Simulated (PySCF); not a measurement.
Gas-phase reaction: 2 GeHCl + 3 GeH4 ⇌ GeH2Cl2 + 4 GeH3

Energies from PySCF (xtb for GFN2), thermal terms from the rigid-rotor harmonic-oscillator model, ideal gas at 1 bar. † marks an energy on the PBE0/def2-TZVP geometry and frequencies; other levels use their own. MP2 freezes the core. Open shells (unrestricted): GeH3 (multiplicity 2); the rest are closed-shell singlets. GFN2 has no spin-polarisation term. Ge: all electrons, no relativistic terms. GeHCl, GeH3: computed as isolated molecules; such fragments, hydroxides, amides, oligomers or adducts are transient or little studied in the gas. MP2 isn't extrapolated to the basis-set limit; its ΔH°(298 K) is 259.0 kJ in def2-SVP and 283.3 kJ in def2-TZVPP. The harmonic model lacks anharmonicity and excited electronic states, which grow with temperature; levels with a mode under 35 cm⁻¹ are left out.

ΔH° and ΔS° at 298 K: BLYP/def2-TZVP† 355 kJ, 39 J/K; GFN2-xTB 575 kJ, 42 J/K; HF/def2-TZVP† 178 kJ, 39 J/K; M06-2X/def2-TZVP† 261 kJ, 39 J/K; MP2/def2-SVP† 259 kJ, 39 J/K.

With the heat capacities included, give log10 K (1 bar) at 600, 1000, 1200, 1400, 1800 K from BLYP/def2-TZVP†, GFN2-xTB, HF/def2-TZVP†, M06-2X/def2-TZVP†, MP2/def2-SVP†.


```json
[
 {"T (K)": "600", "BLYP/def2-TZVP†": "-28.8", "GFN2-xTB": "-47.7", "HF/def2-TZVP†": "-13.3", "M06-2X/def2-TZVP†": "-20.5", "MP2/def2-SVP†": "-20.4"},
 {"T (K)": "1000", "BLYP/def2-TZVP†": "-16.3", "GFN2-xTB": "-27.5", "HF/def2-TZVP†": "-7.0", "M06-2X/def2-TZVP†": "-11.3", "MP2/def2-SVP†": "-11.2"},
 {"T (K)": "1200", "BLYP/def2-TZVP†": "-13.1", "GFN2-xTB": "-22.4", "HF/def2-TZVP†": "-5.4", "M06-2X/def2-TZVP†": "-9.0", "MP2/def2-SVP†": "-8.9"},
 {"T (K)": "1400", "BLYP/def2-TZVP†": "-10.9", "GFN2-xTB": "-18.8", "HF/def2-TZVP†": "-4.3", "M06-2X/def2-TZVP†": "-7.4", "MP2/def2-SVP†": "-7.3"},
 {"T (K)": "1800", "BLYP/def2-TZVP†": "-7.9", "GFN2-xTB": "-13.9", "HF/def2-TZVP†": "-2.8", "M06-2X/def2-TZVP†": "-5.2", "MP2/def2-SVP†": "-5.1"}
]
```
